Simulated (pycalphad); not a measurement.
Source of the numbers: pycalphad with the COST 507 light-alloy database (1999); pressure 1 atm. The database dates from 1999; later assessments differ in places, in temperatures and in the compounds included. Phase fractions are per mole of atoms.

### Question
Give the equilibrium state of Cr-62.43Al (wt.%) at 927 °C.

### Answer
AL4CR, fraction 0.647, with 67.5 Al wt.%; AL9CR4_L, fraction 0.353, with 53.9 Al wt.%.

### Question
Give the equilibrium state of Cr-62.43Al (wt.%) at 1127 °C.

### Answer
```
T = 1400.00 K, P = 101325 Pa, N = 1 mol of atoms
G = -82191 J/mol, H = 33748 J/mol, S = 82.81 J/(mol K)  (SER reference)
chemical potentials (J/mol): Cr -92835, Al -78866
phase             fraction      x(Cr)      x(Al)
LIQUID              0.6070     0.1929     0.8071
AL9CR4_H            0.3930     0.3077     0.6923
```

Database names, with the compositions (at.%) that they take in these runs: AL9CR4_H: Al 69 Cr 31; AL9CR4_L: Al 69 Cr 31; AL4CR: Al 80 Cr 20.
